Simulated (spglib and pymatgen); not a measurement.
Space group Immm (No. 71); a = 4.1196 Å, b = 5.2719 Å, c = 13.2488 Å, α = 90.00°, β = 90.00°, γ = 90.00°

```json
[
 {"atom": "Tm", "site": "4j", "symmetry": "mm2", "x": "0.5000", "y": "0.0000", "z": "0.1674"},
 {"atom": "Te", "site": "2a", "symmetry": "mmm", "x": "0.0000", "y": "0.0000", "z": "0.0000"},
 {"atom": "S", "site": "4i", "symmetry": "mm2", "x": "0.0000", "y": "0.0000", "z": "0.2975"}
]
```

Q: Which reflections appear in the electron diffraction pattern down [111]?

A: one of each Friedel pair, out to 0.77 1/Å (kinematic intensities, thin crystal, no double diffraction; above 0.5 % of the strongest):

```
hkl      g (1/Å)  d (Å)  I (%)
-------  -------  -----  -----
0 1 -1     0.204  4.898     70
1 0 -1     0.254  3.934    1.8
1 1 -2     0.343  2.915     20
0 2 -2     0.408  2.449    6.8
1 -2 1     0.457  2.190    0.8
1 2 -3     0.504  1.984    100
2 0 -2     0.508  1.967    4.7
2 -1 -1    0.527  1.899     20
2 1 -3     0.568  1.760    1.3
0 3 -3     0.612  1.633    1.3
2 -2 0     0.616  1.623     75
1 -3 2     0.637  1.570    8.5
1 3 -4     0.688  1.453     20
2 -3 1     0.752  1.330     11
3 0 -3     0.763  1.311     44
3 -1 -2    0.768  1.303    6.3
```

Structure: Materials Project mp-1216554, relaxed with DFT. By spglib and pymatgen, symprec 0.01 Å.
